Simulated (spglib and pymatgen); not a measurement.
Eu(FeP₃)₄: one structure

This cell was written in a non-standard basis with a shifted origin.

```yaml
crystal:
  lattice:
    - [8.63956, 6.68531, 1.35691]
    - [-4.09711, 5.34687, -0.25666]
    - [1.20420, 6.76412, 3.65854]
  atoms:
    - { symbol: Eu, position: [0.75613, 0.32931, 0.19555] }
    - { symbol: Fe, position: [0.25613, 0.82931, 0.19555] }
    - { symbol: Fe, position: [0.75613, 0.82931, 0.69555] }
    - { symbol: Fe, position: [0.75613, 0.82931, 0.19555] }
    - { symbol: Fe, position: [0.25613, 0.82931, 0.69555] }
    - { symbol: P, position: [0.90559, 0.62823, 0.24968] }
    - { symbol: P, position: [0.10918, 0.32931, 0.99196] }
    - { symbol: P, position: [0.95972, 0.03541, 0.63891] }
    - { symbol: P, position: [0.10918, 0.32931, 0.69304] }
    - { symbol: P, position: [0.90559, 0.62823, 0.54358] }
    - { symbol: P, position: [0.40308, 0.32931, 0.39914] }
    - { symbol: P, position: [0.25864, 0.03541, 0.33999] }
    - { symbol: P, position: [0.40308, 0.32931, 0.69806] }
    - { symbol: P, position: [0.60667, 0.03039, 0.14142] }
    - { symbol: P, position: [0.55254, 0.62321, 0.75219] }
    - { symbol: P, position: [0.25362, 0.62321, 0.05111] }
    - { symbol: P, position: [0.60667, 0.03039, 0.84752] }
```

**Question.** What is the symmetry of this crystal? Give space group, standard cell and sites.

**Answer.** Cubic, point group m-3, Pearson symbol cI34; the primitive cell holds 17 atoms. Sites, in one of the equivalent choices of origin:

Space group Im-3 (No. 204); a = b = c = 7.784 Å, α = β = γ = 90.00°

| atom | site | symmetry | x | y | z |
|---|---|---|---|---|---|
| Eu | 2a | m-3. | 0.0000 | 0.0000 | 0.0000 |
| Fe | 8c | .-3. | 0.2500 | 0.2500 | 0.2500 |
| P | 24g | m.. | 0.0000 | 0.1495 | 0.3531 |

The structure is the DFT-relaxed one (GGA, GGA+U or r2SCAN) of Materials Project entry mp-20856. By spglib and pymatgen, symprec 0.01 Å.
